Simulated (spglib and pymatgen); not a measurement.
```cif
data_Ce14Pt6
_chemical_formula_sum 'Ce14 Pt6'
_space_group_name_H-M_alt 'P63mc'
_space_group_IT_number 186
_space_group_name_Hall 'P 6c -2c'
_cell_length_a 9.97699
_cell_length_b 9.97699
_cell_length_c 6.17650
_cell_angle_alpha 90.000
_cell_angle_beta 90.000
_cell_angle_gamma 120.000
loop_
_atom_site_label
_atom_site_type_symbol
_atom_site_symmetry_multiplicity
_atom_site_Wyckoff_symbol
_atom_site_fract_x
_atom_site_fract_y
_atom_site_fract_z
_atom_site_occupancy
Ce1 Ce 2 b 0.33333 0.66667 0.06807 1
Ce2 Ce 6 c 0.12942 0.25884 0.25384 1
Ce3 Ce 6 c 0.53691 0.07382 0.03575 1
Pt1 Pt 6 c 0.37657 0.18828 0.30196 1
```

**Question.** Decompose the zone-centre vibrations into irreducible representations and say which are IR or Raman active.

**Answer.** Point group 6mm, 20 atoms in the primitive cell, 60 modes. Γ = 7A1 + 3A2 + 7B1 + 3B2 + 10E1 + 10E2. Acoustic: A1 + E1. IR active: 6A1 + 9E1. Raman active: 6A1 + 9E1 + 10E2. Silent: 3A2 + 7B1 + 3B2. (Labels as in phonopy's character tables, standard setting.)

**Question.** Can this crystal be polar, piezoelectric or chiral, and how many independent tensor components has it?

**Answer.** 
| Item | Value |
|---|---|
| Point group | 6mm |
| Centre of inversion | no |
| Chiral (Sohncke) group | no |
| Spontaneous polarisation | allowed, components z |
| Dielectric tensor | 2 independent; non-zero ε11, ε22, ε33 |
| Piezoelectric tensor | 3 independent; non-zero d15, d24, d31, d32, d33 |
| Elastic tensor | 5 independent; non-zero C11, C12, C13, C22, C23, C33, C44, C55, C66 |

(Cartesian frame: a along x, b in the xy plane; Voigt indices.)

Coordinates from mp-1182329 of the Materials Project (computed, not measured). By spglib and pymatgen, symprec 0.01 Å.
